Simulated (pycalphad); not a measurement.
# Effect of Al content in Mg-Al

All values are pycalphad results on the COST 507 light-alloy database (1999) (1 atm), not direct measurements. The database dates from 1999; later assessments differ in places, in temperatures and in the compounds included. Amounts are mole fractions of atoms.

```json
[
 {"alloy": "Mg-10.7Al (at.%)", "liquidus (K)": "862", "first solid": "HCP_A3", "solidus (K)": "721", "phases at 650 K": "HCP_A3 0.94, ALMG_GAMMA 0.06"},
 {"alloy": "Mg-21.4Al (at.%)", "liquidus (K)": "790", "first solid": "HCP_A3", "solidus (K)": "709", "phases at 650 K": "HCP_A3 0.61, ALMG_GAMMA 0.39"},
 {"alloy": "Mg-42.8Al (at.%)", "liquidus (K)": "735", "first solid": "ALMG_GAMMA", "solidus (K)": "729", "phases at 650 K": "ALMG_GAMMA 1.00"},
 {"alloy": "Mg-85.6Al (at.%)", "liquidus (K)": "864", "first solid": "FCC_A1", "solidus (K)": "744", "phases at 650 K": "FCC_A1 0.90, ALMG_BETA 0.10"}
]
```

Database names, with the compositions (at.%) that they take in these runs: ALMG_GAMMA: Mg 57-60 Al 40-43; ALMG_BETA: Al 61 Mg 39. FCC_A1 is fcc; HCP_A3 is hcp.
